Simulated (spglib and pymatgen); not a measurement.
## NaLu(Pd₃O₄)₂: one structure

Space group Pm-3 (No. 200); a = 5.8168 Å, b = 5.8168 Å, c = 5.8168 Å, α = 90.00°, β = 90.00°, γ = 90.00°

```tsv
atom	site	symmetry	x	y	z
Na	1b	m-3.	0.5000	0.5000	0.5000
Lu	1a	m-3.	0.0000	0.0000	0.0000
Pd	6g	mm2..	0.0000	0.2486	0.5000
O	8i	.3.	0.2363	0.2363	0.2363
```

**Question.** Treat the ions as point charges Na +1, Lu +3, Pd +2, O -2: what are the Madelung potentials and the lattice sum per formula unit?

**Answer.** Ewald energy -362.52 eV per NaLu(Pd3O4)2 (-34978 kJ/mol). Potentials: Na (1b) -12.04 V, Lu (1a) -29.71 V, Pd (6g) -22.69 V, O (8i) 21.98 V (zero of potential: the cell average). This is the point-charge term alone, without repulsion, polarisation or covalency.

The structure is the DFT-relaxed one (GGA, GGA+U or r2SCAN) of Materials Project entry mp-6533. (spglib and pymatgen; tolerance 0.01 Å.)
